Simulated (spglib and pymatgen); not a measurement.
# Sr$_{2}$FeO$_{3}$F in I4mm

```cif
data_F2Fe2O6Sr4
_chemical_formula_sum 'Sr4 Fe2 O6 F2'
_space_group_name_H-M_alt 'I4mm'
_space_group_IT_number 107
_space_group_name_Hall 'I 4 -2'
_cell_length_a 3.92983
_cell_length_b 3.92983
_cell_length_c 13.03260
_cell_angle_alpha 90.000
_cell_angle_beta 90.000
_cell_angle_gamma 90.000
loop_
_atom_site_label
_atom_site_type_symbol
_atom_site_symmetry_multiplicity
_atom_site_Wyckoff_symbol
_atom_site_fract_x
_atom_site_fract_y
_atom_site_fract_z
_atom_site_occupancy
Sr1 Sr 2 a 0.00000 0.00000 0.13480 1
Sr2 Sr 2 a 0.00000 0.00000 0.86340 1
Fe1 Fe 2 a 0.00000 0.00000 0.48150 1
O1 O 2 a 0.00000 0.00000 0.33140 1
O2 O 4 b 0.00000 0.50000 0.00580 1
F1 F 2 a 0.00000 0.00000 0.67720 1
```

Q: What layers does a cut along (001) meet, and what is the surface unit cell?

A: Surface mesh 3.930 Å × 3.930 Å, angle 90.0°, area 15.44 Å². The stacking repeats (up to a lateral shift) every 6.516 Å. Layers (atoms within 0.1 Å grouped), per mesh:

```json
[
 {"layer": "1", "height (Å)": "0.00", "atoms": "O", "gap to next (Å)": "0.42"},
 {"layer": "2", "height (Å)": "0.42", "atoms": "Sr", "gap to next (Å)": "1.54"},
 {"layer": "3", "height (Å)": "1.96", "atoms": "Fe", "gap to next (Å)": "0.32"},
 {"layer": "4", "height (Å)": "2.27", "atoms": "O2", "gap to next (Å)": "1.68"},
 {"layer": "5", "height (Å)": "3.95", "atoms": "Sr", "gap to next (Å)": "0.55"},
 {"layer": "6", "height (Å)": "4.51", "atoms": "F", "gap to next (Å)": "2.01"}
]
```

Structure: Materials Project mp-1218828, relaxed with DFT. By spglib and pymatgen, symprec 0.01 Å.
